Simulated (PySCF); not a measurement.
Gas-phase reaction: AgH = Ag + H

Energies from PySCF, thermal terms from the rigid-rotor harmonic-oscillator model, ideal gas at 1 bar. † marks an energy on the PBE0/def2-TZVP geometry and frequencies; other levels use their own. CCSD(T) freezes the core. Open shells (unrestricted): Ag (multiplicity 2), H (multiplicity 2); the rest are closed-shell singlets. B3LYP is the form with VWN-RPA correlation. Ag: scalar-relativistic def2 core potential, no spin-orbit coupling. CCSD(T) isn't extrapolated to the basis-set limit. Warning, large T1 diagnostic: AgH (CCSD(T)/def2-TZVPP†).

| level | ΔH°(298 K), kJ |
|---|---|
| B3LYP/def2-TZVP† | [?] |
| BLYP/def2-TZVP† | 230 |
| CCSD(T)/def2-TZVPP† | [?] |
| M06-2X/def2-TZVP† | [?] |
| PBE/def2-SVP | 226 |
| PBE/def2-TZVP† | 227 |
| PBE0/def2-QZVP† | 214 |
| LDA/def2-TZVP† | [?] |

**Question.** Fill in the missing entries.

**Answer.** 
- B3LYP/def2-TZVP†, ΔH°(298 K), kJ: 221
- CCSD(T)/def2-TZVPP†, ΔH°(298 K), kJ: 223
- M06-2X/def2-TZVP†, ΔH°(298 K), kJ: 194
- LDA/def2-TZVP†, ΔH°(298 K), kJ: 277
